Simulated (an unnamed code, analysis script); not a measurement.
# Stoner picture of CaMn2P2, part 2 of 2

Wanted: E(M), the field that holds each moment, and the spin susceptibility of CaMn2P2.

unnamed code; PBE, PAW set soft_2.

So far. Step 3 (Denser mesh): The run ends ferromagnetic, with a net moment of 3.89 μB a cell, against 3.90 μB on the first mesh. Step 4 (The non-magnetic reference): The free collinear run lies 392 meV below it.

## (6) Total moment fixed at 0.562 μB

Level of this step: unnamed-code DFT, collinear, total moment fixed by two Fermi levels; PBE, PAW default (unnamed code).

Two Fermi levels, one a spin, hold the total moment exactly, which reaches states that a free run would leave.

The input, input.yaml:

```yaml
crystal:
  lattice:
    - [3.7945547274, 0.0, 0.0]
    - [-1.8972773637, 3.28618079, 0.0]
    - [0.0, 0.0, 6.781744]
  atoms:
    - { symbol: Ca, position: [0.0, 0.0, 0.0] }
    - { symbol: Mn, position: [0.33333333, 0.66666667, 0.61665], spin: 0.281 }
    - { symbol: Mn, position: [0.66666667, 0.33333333, 0.38335], spin: 0.281 }
    - { symbol: P, position: [0.66666667, 0.33333333, 0.718005] }
    - { symbol: P, position: [0.33333333, 0.66666667, 0.281995] }
magnetization:
  spin_polarized: true
  initial_magnetization: 0.562
  spin_locking: { lock_magnetization: hard }
kpoints:
  mp_grid: { grid: [12, 12, 6] }
hamiltonian:
  xc: pbe
scf:
  occupations: { method: fermi_dirac, width: 0.05 }
  max_iter: 120
  convergence: { dr2_threshold: 1.0e-08 }
basis:
  ecutwfc: 420.0
```

Command:

```
> dft run input.yaml --threads 1 --pin off --max-ram 2560MiB --backend cpu --events-out ev --progress --plain --runs-dir out
```

Numbers of over 12 decimals in the logs are rounded to 6 here.

The log of the run:

```text
[...]
Crystal: 5 atoms, lattice volume = 84.566 Å³
Basis set: ecut = 420 eV, 1643 PW (Γ)
Bands: 31, of which v1, the nominal top of the filled ones, is band 25 counted from 1 (24 counted from 0)
Symmetry: 12 space group operations
[...]
k-points: 100 of 864
[...]
Starting moments: Σ|m| = 0.562 μB on 2 of 5 sites
[...]
SCF iter   1: F=—  HF=-11129.822320 eV  |F-HF|=—  |Δ(HF+E_count)|=         —  Δρ=4.23e-2 (↑3.90e-2 ↓4.23e-2)  dr2=1.08e1  dr2_m=4.67e-3  M=0.562 μB ∫|m|=0.647 μB  β_m=0.30  ethr=3.10e-3  ⟨swp⟩=9.0  Hψ=31308  notcnv=0
[...]
SCF iter  14: F=-11129.023081 eV  HF=-11129.023081 eV  |F-HF|=2.03e-9  |Δ(HF+E_count)|=  4.20e-10  Δρ=6.78e-7 (↑6.78e-7 ↓6.24e-7)  dr2=2.15e-9  dr2_m=1.45e-11  M=0.562 μB ∫|m|=0.768 μB  ethr=1.10e-12  ⟨swp⟩=1.3  Hψ=18995  notcnv=0
SCF 1 converged in 14 iterations: F = -11129.023081 eV  dr2 = 2.15e-9
[...]
Symmetry: 6 space group operations
k-points: 100 of 864 (time reversal used)
[...]
SCF iter   8: F=-11129.386682 eV  HF=-11129.386682 eV  |F-HF|=3.15e-10  |Δ(HF+E_count)|=  1.46e-11  Δρ=3.60e-7 (↑3.60e-7 ↓2.47e-7)  dr2=3.91e-10  dr2_m=2.44e-11  M=0.562 μB ∫|m|=5.499 μB  ethr=1.00e-12  ⟨swp⟩=1.1  Hψ=20446  notcnv=0
SCF 2 converged in 8 iterations: F = -11129.386682 eV  dr2 = 3.91e-10
[...]
SCF iter   2: F=-11129.386682 eV  HF=-11129.386682 eV  |F-HF|=2.27e-10  |Δ(HF+E_count)|=  3.82e-11  Δρ=2.76e-7 (↑2.76e-7 ↓1.68e-7)  dr2=2.76e-10  dr2_m=1.80e-11  M=0.562 μB ∫|m|=5.499 μB  ethr=1.00e-12  ⟨swp⟩=2.5  Hψ=12561  notcnv=0
SCF 3 converged in 2 iterations: F = -11129.386682 eV  dr2 = 2.76e-10
SCF converged after 2 iterations
Stability checked in part: among states of this total moment the SCF's own minimisation did not find this state unstable. No probe was made; neither looks for a lower state of another moment (fixed_total_moment; see scf.lower_state_search)
Magnetization: 0.5620 μB (25.2810 up, 24.7190 down)
Absolute magnetization: 5.4999 μB (∫|ρ↑−ρ↓|, with the PAW one-centre terms)
[...]
Per-site moments (μB) at R_I (Å): [(0.012344, 1.199580), (2.529399, 0.936187122057), (-2.099503, 0.936187), (-0.019056, 0.936187), (0.028161, 0.936187122057)]
Free energy (F): -11129.386682 eV
[...]
Internal energy: -11129.355256 eV  (E = F + TS)
E sigma→0 (E₀):  -11129.370969 eV
Entropy (-TS):   -0.031426 eV (-6.285 meV/atom)
Fermi energy:    11.142749 (↑ 11.200748, ↓ 11.084749) eV
[...]
--- Band table (eV; the first three rows and the last of 200) ---
  k-point 0 ↑: bands = [... 21 lower, 9.3598, 10.7082, 11.4359, 11.4359, 12.7774, 12.7774, 13.0922, 13.9820, ... 2 higher]
  k-point 1 ↑: bands = [... 21 lower, 9.3856, 10.6508, 11.4043, 11.4043, 12.7247, 12.7623, 12.7623, 14.2474, ... 2 higher]
  k-point 2 ↑: bands = [... 21 lower, 9.4390, 10.5240, 11.3403, 11.3403, 12.3458, 12.7354, 12.7354, 14.0539, ... 2 higher]
  k-point 99 ↓: bands = [... 21 lower, 9.2082, 9.8295, 10.0325, 10.4259, 11.1296, 11.7993, 12.1530, 12.8834, ... 2 higher]
```

Elapsed: 6.9 min, on 1 thread of Arm Neoverse V1, shared host; peak memory 1.4 GiB.

The energy is -382 meV from the state without spin, and the largest site carries 2.53 μB, while atom no. 3 (Mn) stands against the total with -2.1 μB.

## (7) Total moment fixed at 1.124 μB

input.yaml, the sections that differ from step 6:

```yaml
crystal:
  lattice:
    - [3.7945547274, 0.0, 0.0]
    - [-1.8972773637, 3.28618079, 0.0]
    - [0.0, 0.0, 6.781744]
  atoms:
    - { symbol: Ca, position: [0.0, 0.0, 0.0] }
    - { symbol: Mn, position: [0.33333333, 0.66666667, 0.61665], spin: 0.562 }
    - { symbol: Mn, position: [0.66666667, 0.33333333, 0.38335], spin: 0.562 }
    - { symbol: P, position: [0.66666667, 0.33333333, 0.718005] }
    - { symbol: P, position: [0.33333333, 0.66666667, 0.281995] }
magnetization:
  spin_polarized: true
  initial_magnetization: 1.124
  spin_locking: { lock_magnetization: hard }
# kpoints, hamiltonian, scf, basis: as in step 6
```

The log of the run:

```text
[...]
Crystal: 5 atoms, lattice volume = 84.566 Å³
Basis set: ecut = 420 eV, 1643 PW (Γ)
Bands: 31, of which v1, the nominal top of the filled ones, is band 25 counted from 1 (24 counted from 0)
Symmetry: 12 space group operations
[...]
k-points: 100 of 864
[...]
Starting moments: Σ|m| = 1.124 μB on 2 of 5 sites
[...]
k-point 0 ↑: bands = [... 21 lower, 9.2922, 10.6179, 11.2884, 11.2884, 12.7123, 12.7123, 13.0765, 13.9211, ... 2 higher]
  k-point 1 ↑: bands = [... 21 lower, 9.3175, 10.5643, 11.2595, 11.2595, 12.6850, 12.7018, 12.7018, 14.1625, ... 2 higher]
  k-point 2 ↑: bands = [... 21 lower, 9.3693, 10.4442, 11.2009, 11.2009, 12.2859, 12.6829, 12.6829, 13.9576, ... 2 higher]
  k-point 99 ↓: bands = [... 21 lower, 9.3505, 9.9660, 10.1303, 10.6349, 11.1428, 11.8131, 12.1940, 12.8909, ... 2 higher]
[key lines of the parts left out:]
SCF converged after 2 iterations
Magnetization: 1.1240 μB (25.5620 up, 24.4380 down)
Free energy (F): -11129.334116 eV
Fermi energy:    11.100247 (↑ 11.217951, ↓ 10.982544) eV
```

Elapsed: 7.7 min, on 1 thread; peak memory 1.4 GiB.

The energy is -329 meV from the state without spin, and the largest site carries 2.59 μB, while atom no. 3 (Mn) stands against the total with -1.7 μB.

## (8) Total moment fixed at 2.809 μB

input.yaml, the sections that differ from step 7:

```yaml
crystal:
  lattice:
    - [3.7945547274, 0.0, 0.0]
    - [-1.8972773637, 3.28618079, 0.0]
    - [0.0, 0.0, 6.781744]
  atoms:
    - { symbol: Ca, position: [0.0, 0.0, 0.0] }
    - { symbol: Mn, position: [0.33333333, 0.66666667, 0.61665], spin: 1.4045 }
    - { symbol: Mn, position: [0.66666667, 0.33333333, 0.38335], spin: 1.4045 }
    - { symbol: P, position: [0.66666667, 0.33333333, 0.718005] }
    - { symbol: P, position: [0.33333333, 0.66666667, 0.281995] }
magnetization:
  spin_polarized: true
  initial_magnetization: 2.809
  spin_locking: { lock_magnetization: hard }
# kpoints, hamiltonian, scf, basis: as in step 7
```

The log of the run:

```text
[...]
Crystal: 5 atoms, lattice volume = 84.566 Å³
Basis set: ecut = 420 eV, 1643 PW (Γ)
Bands: 32, of which v1, the nominal top of the filled ones, is band 25 counted from 1 (24 counted from 0)
Symmetry: 12 space group operations
[...]
k-points: 100 of 864
[...]
Starting moments: Σ|m| = 2.809 μB on 2 of 5 sites
[...]
Per-site moments (μB) at R_I (Å): [(-0.024663, 1.199580), (1.430522, 0.936187122057), (1.430522, 0.936187), (-0.075250, 0.936187), (-0.075250, 0.936187122057)]
Free energy (F): -11129.311549 eV
[...]
Internal energy: -11129.278613 eV  (E = F + TS)
E sigma→0 (E₀):  -11129.295081 eV
Entropy (-TS):   -0.032936 eV (-6.587 meV/atom)
Fermi energy:    11.084564 (↑ 10.943426, ↓ 11.225702) eV
[...]
[key lines of the parts left out:]
SCF converged after 14 iterations
Magnetization: 2.8090 μB (26.4045 up, 23.5955 down)
```

Wall time 43 s (1 thread); peak memory 0.62 GiB.

The energy is -306 meV from the state without spin, and the largest site carries 1.43 μB.

## (9) Total moment fixed at 5.056 μB

input.yaml, the sections that differ from step 8:

```yaml
crystal:
  lattice:
    - [3.7945547274, 0.0, 0.0]
    - [-1.8972773637, 3.28618079, 0.0]
    - [0.0, 0.0, 6.781744]
  atoms:
    - { symbol: Ca, position: [0.0, 0.0, 0.0] }
    - { symbol: Mn, position: [0.33333333, 0.66666667, 0.61665], spin: 2.528 }
    - { symbol: Mn, position: [0.66666667, 0.33333333, 0.38335], spin: 2.528 }
    - { symbol: P, position: [0.66666667, 0.33333333, 0.718005] }
    - { symbol: P, position: [0.33333333, 0.66666667, 0.281995] }
magnetization:
  spin_polarized: true
  initial_magnetization: 5.056
  spin_locking: { lock_magnetization: hard }
# kpoints, hamiltonian, scf, basis: as in step 8
```

The log of the run:

```text
[...]
Crystal: 5 atoms, lattice volume = 84.566 Å³
Basis set: ecut = 420 eV, 1643 PW (Γ)
Bands: 34, of which v1, the nominal top of the filled ones, is band 25 counted from 1 (24 counted from 0)
Symmetry: 12 space group operations
[...]
k-points: 100 of 864
[...]
Starting moments: Σ|m| = 5.056 μB on 2 of 5 sites
[...]
Per-site moments (μB) at R_I (Å): [(0.039779, 1.199580), (2.265214, 0.936187122057), (2.265214, 0.936187), (-0.063878, 0.936187), (-0.063878, 0.936187122057)]
Free energy (F): -11129.275198 eV
[...]
Internal energy: -11129.247205 eV  (E = F + TS)
E sigma→0 (E₀):  -11129.261201 eV
Entropy (-TS):   -0.027993 eV (-5.599 meV/atom)
Fermi energy:    11.105780 (↑ 11.321442, ↓ 10.890118) eV
[...]
[key lines of the parts left out:]
SCF converged after 14 iterations
Magnetization: 5.0560 μB (27.5280 up, 22.4720 down)
```

It took 45 s on 1 thread; peak memory 0.64 GiB.

The energy is -270 meV from the state without spin, and the largest site carries 2.27 μB.

5 more runs differ from these in the same keys alone and are tabled below.

## (10) No field, tight threshold

A field gives a second route to the same curve. A thousand tesla shift each spin by 58 meV, and the threshold is tightened so that small induced moments are resolved.

The input, input.yaml:

```yaml
crystal:
  lattice:
    - [3.7945547274, 0.0, 0.0]
    - [-1.8972773637, 3.28618079, 0.0]
    - [0.0, 0.0, 6.781744]
  atoms:
    - { symbol: Ca, position: [0.0, 0.0, 0.0] }
    - { symbol: Mn, position: [0.33333333, 0.66666667, 0.61665], spin: 1.87 }
    - { symbol: Mn, position: [0.66666667, 0.33333333, 0.38335], spin: 1.87 }
    - { symbol: P, position: [0.66666667, 0.33333333, 0.718005] }
    - { symbol: P, position: [0.33333333, 0.66666667, 0.281995] }
magnetization:
  spin_polarized: true
kpoints:
  mp_grid: { grid: [12, 12, 6] }
hamiltonian:
  xc: pbe
scf:
  occupations: { method: fermi_dirac, width: 0.05 }
  max_iter: 120
  convergence: { dr2_threshold: 1.0e-10 }
basis:
  ecutwfc: 420.0
```

The log of the run:

```text
[...]
Crystal: 5 atoms, lattice volume = 84.566 Å³
Basis set: ecut = 420 eV, 1643 PW (Γ)
Bands: 33, of which v1, the nominal top of the filled ones, is band 25 counted from 1 (24 counted from 0)
Symmetry: 12 space group operations
[...]
k-points: 100 of 864
[...]
Starting moments: Σ|m| = 3.74 μB on 2 of 5 sites
[...]
Absolute magnetization: 4.4187 μB (∫|ρ↑−ρ↓|, with the PAW one-centre terms)
[...]
Per-site moments (μB) at R_I (Å): [(-0.0023355, 1.199580), (1.872404, 0.936187122057), (1.872404, 0.936187), (-0.078910, 0.936187), (-0.078910, 0.936187122057)]
Free energy (F): -11129.396958 eV
[...]
Internal energy: -11129.369570 eV  (E = F + TS)
E sigma→0 (E₀):  -11129.383264 eV
Entropy (-TS):   -0.027388 eV (-5.478 meV/atom)
Fermi energy:    11.071634 eV
[...]
[key lines of the parts left out:]
SCF converged after 16 iterations
Magnetization: 3.8896 μB (26.9448 up, 23.0552 down)
```

Wall time 49 s (1 thread); peak memory 0.64 GiB.

The net moment is 3.89 μB a cell.

## (11) Field of 1500 T

input.yaml: that of step 10 with these lines changed.

```diff
@@ -13,2 +13,3 @@
   spin_polarized: true
+  magnetic_field: 1500.0
 kpoints:
```

The log of the run:

```text
[...]
Crystal: 5 atoms, lattice volume = 84.566 Å³
Basis set: ecut = 420 eV, 1643 PW (Γ)
Bands: 33, of which v1, the nominal top of the filled ones, is band 25 counted from 1 (24 counted from 0)
Symmetry: 12 space group operations
[...]
k-points: 100 of 864
[...]
Starting moments: Σ|m| = 3.74 μB on 2 of 5 sites
[...]
Absolute magnetization: 4.8544 μB (∫|ρ↑−ρ↓|, with the PAW one-centre terms)
[...]
Per-site moments (μB) at R_I (Å): [(0.015420, 1.199580), (2.048443, 0.936187122057), (2.048443, 0.936187), (-0.074705, 0.936187), (-0.074705, 0.936187122057)]
Free energy (F): -11129.757339 eV
[...]
Internal energy: -11129.731094 eV  (E = F + TS)
E sigma→0 (E₀):  -11129.744216 eV
Entropy (-TS):   -0.026245 eV (-5.249 meV/atom)
Fermi energy:    11.068338 eV
[...]
[key lines of the parts left out:]
SCF converged after 14 iterations
Magnetization: 4.3936 μB (27.1968 up, 22.8032 down)
```

Run time: 44 s. Hardware: 1 thread; peak memory 0.62 GiB.

The net moment is 4.39 μB a cell.

The other 2 runs of this kind were made alike; their results stand in the table below.

## (12) Side runs that gave no result

| changed | outcome |
| --- | --- |
| magnetization.spin_polarized | refused or stopped by the program |

## (13) Analysis

Table of energy less the state without spin by total moment:

| total moment (μB/cell) | energy less the state without spin (meV/cell) |
| --- | --- |
| 0.00 | 0 |
| 0.56 | -382 |
| 1.12 | -329 |
| 1.69 | -257 |
| 2.25 | -220 |
| 2.81 | -306 |
| 3.37 | -370 |
| 3.93 | -392 |
| 4.50 | -361 |
| 5.06 | -270 |

The field that holds a moment is half the difference of the two Fermi levels over μB.

The field that holds the moment by total moment:

| total moment (μB/cell) | field that holds the moment (T) |
| --- | --- |
| 0.56 | 1002 |
| 1.12 | 2033 |
| 1.69 | 2189 |
| 2.25 | -2719 |
| 2.81 | -2438 |
| 3.37 | -1399 |
| 3.93 | 120 |
| 4.50 | 1830 |
| 5.06 | 3726 |

Site moments:

| total (μB) | Ca no. 1 (μB) | Mn no. 2 (μB) | Mn no. 3 (μB) | P no. 4 (μB) | P no. 5 (μB) |
| --- | --- | --- | --- | --- | --- |
| 0.562 | 0.0123 | 2.529 | -2.099 | -0.0191 | 0.0282 |
| 1.124 | 0.0162 | 2.59 | -1.68 | -0.0225 | 0.0295 |
| 1.685 | 0.0105 | -1.084 | 2.553 | 0.0188 | -0.0342 |
| 2.247 | -0.0287 | 1.171 | 1.171 | -0.0664 | -0.0664 |
| 2.809 | -0.0247 | 1.431 | 1.431 | -0.0753 | -0.0753 |
| 3.371 | -0.0169 | 1.673 | 1.673 | -0.0794 | -0.0794 |
| 3.933 | -8.00e-4 | 1.888 | 1.888 | -0.0787 | -0.0787 |
| 4.495 | 0.0191 | 2.082 | 2.082 | -0.0734 | -0.0734 |
| 5.056 | 0.0398 | 2.265 | 2.265 | -0.0639 | -0.0639 |

The total moment by field:

| field (T) | total moment (μB/cell) |
| --- | --- |
| 0 | 3.89 |
| 300 | 4.00 |
| 600 | 4.11 |
| 1500 | 4.39 |

The curve does not join the state without spin smoothly (the slope dE/dM at the first moment does not lead to it, since local moments or a jump lie between), so that state is only the zero of energy, and no Stoner or Landau analysis is made.

## (14) What came out

| Property | Result |
| --- | --- |
| state of the free run | ferromagnetic |
| net moment of the free run | 3.89 μB |
| energy of the free run from the state without spin | -392 meV a cell |
| lowest of the fixed moments tried | M = 3.933 μB, -392 meV |
| dM/dB between 0 and 300 T | 0.363 μB a cell per 1000 T |

**Reading.** At this level the system is magnetic: the free run keeps 1.87 μB on the largest site. No other order was typed. Among the fixed moments, E(M) falls 392 meV below the state without spin and is lowest near 3.933 μB on this grid. The field acts on spins alone. The 13 fixed-moment and field runs took 29 min of wall time, added up. Energies are free energies at a smearing of 0.05 eV, and with partly filled levels differences shift, at times strongly, as the smearing goes to zero.

[Logs and program files are shortened in this print: banners, set-up blocks, solver, clock and traceback lines can be left out without a mark of their own.]

[Logs are printed without paths, hosts, clocks, repeated set-up lines and the standing remarks that a program may print on its own settings, such as how far it seeks lower states.]

[Hosts, paths, dates, database ids (printed as entryN), source tags and the programs' standing remarks are cut or masked in the printed files.]
